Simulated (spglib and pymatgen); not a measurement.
**Cd₃(BO₃)₂: one structure**

The cell below is in an arbitrary setting: basis, origin, orientation and order of atoms are not standard.

```
CELL_PARAMETERS angstrom
      0.69354    -7.76437     5.02797
      0.46864    -6.10318    -0.88263
      6.86292     4.80744     1.49177
ATOMIC_POSITIONS crystal
  B  0.37135 0.14476 0.08181
  B  0.54775 0.55716 0.33581
  B  0.08005 0.93426 0.84741
  B  0.83905 0.76766 0.57021
  Cd 0.59205 0.36796 0.91461
  Cd 0.08485 0.96366 0.20731
  Cd 0.18895 0.24496 0.76771
  Cd 0.73015 0.45696 0.64991
  Cd 0.32705 0.33396 0.50301
  Cd 0.83425 0.73826 0.21031
  O  0.76745 0.23456 0.32711
  O  0.48275 0.85236 0.90591
  O  0.06785 0.99536 0.70581
  O  0.85125 0.70656 0.71181
  O  0.15165 0.46736 0.09051
  O  0.44825 0.59006 0.18081
  O  0.92225 0.21236 0.00311
  O  0.43635 0.84956 0.51171
  O  0.99685 0.48956 0.41451
  O  0.25335 0.57546 0.82401
  O  0.47085 0.11186 0.23681
  O  0.66575 0.12646 0.59361
```

Problem. Determine the space group and list the independent atoms.

Solution. Triclinic, point group -1, Pearson symbol aP22; the primitive cell holds 22 atoms. Sites, in one of the equivalent choices of origin:

Space group P-1 (No. 2); a = 6.1437 Å, b = 6.1845 Å, c = 7.4701 Å, α = 76.47°, β = 80.72°, γ = 82.40°

```
atom  site  symmetry       x       y       z
----  ----  --------  ------  ------  ------
Cd      2i         1  0.7294  0.0645  0.5589
Cd      2i         1  0.3747  0.7605  0.0015
Cd      2i         1  0.1325  0.4437  0.7058
B       2i         1  0.3795  0.4348  0.3614
B       2i         1  0.0882  0.1674  0.1270
O       2i         1  0.3917  0.2443  0.5030
O       2i         1  0.5373  0.4702  0.2057
O       2i         1  0.3079  0.0732  0.1183
O       2i         1  0.2062  0.5969  0.3848
O       2i         1  0.0113  0.7442  0.0280
O       2i         1  0.9768  0.1725  0.3029
```

Coordinates from mp-1192091 of the Materials Project (computed, not measured). Analysis: spglib and pymatgen, 0.01 Å.
